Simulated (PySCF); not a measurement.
Gas-phase reaction: C4H6 (butadiene) + 3 H2O + C2H6 → 3 CH3OCH3

Method: PySCF energies plus ideal-gas RRHO corrections (1 bar). Table values come from the NASA 1993 polynomials. † marks an energy on the PBE0/def2-TZVP geometry and frequencies; other levels use their own. MP2 freezes the core. All species are closed-shell singlets. MP2 isn't extrapolated to the basis-set limit.

| level | ΔH°(298 K), kJ |
|---|---|
| table | 147.0 |
| MP2/def2-SVP† | 84.4 |
| MP2/def2-TZVPP† | [?] |
| PBE/def2-SVP | [?] |
| PBE/def2-TZVP† | [?] |
| PBE0/def2-SVP† | 16.0 |
| PBE0/def2-TZVP | 80.9 |

Task: Complete the blanks.

Result: 
- MP2/def2-TZVPP†, ΔH°(298 K), kJ: 143.7
- PBE/def2-SVP, ΔH°(298 K), kJ: 7.3
- PBE/def2-TZVP†, ΔH°(298 K), kJ: 91.5
